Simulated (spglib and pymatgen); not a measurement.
Space group P6₃/mmc (No. 194); a = 5.0430 Å, b = 5.0430 Å, c = 6.3023 Å, α = 90.00°, β = 90.00°, γ = 120.00°

```tsv
atom	site	symmetry	x	y	z
Sc	2a	-3m.	0.0000	0.0000	0.0000
Sc	2d	-6m2	0.6667	0.3333	0.2500
In	2c	-6m2	0.3333	0.6667	0.2500
```

In the conventional cell, repeated periodically, the Sc atom at (0.6667, 0.3333, 0.2500) of the first cell is replaced by Y; no atom relaxes.

Which space group has the crystal after this change?

Hexagonal, point group -6m2 (order 12, from 24), Pearson symbol hP6. Geometry alone; nothing is said of energy. Sites in one of the equivalent settings:

Space group P-6m2 (No. 187); a = b = 5.043 Å, c = 6.302 Å, α = β = 90.00°, γ = 120.00°

```tsv
atom	site	symmetry	x	y	z
Sc	2g	3m.	0.0000	0.0000	0.2500
Sc	1d	-6m2	0.3333	0.6667	0.5000
Y	1e	-6m2	0.6667	0.3333	0.0000
In	1c	-6m2	0.3333	0.6667	0.0000
In	1f	-6m2	0.6667	0.3333	0.5000
```

Coordinates from mp-31348 of the Materials Project (computed, not measured). Worked out with spglib and pymatgen to 0.01 Å.
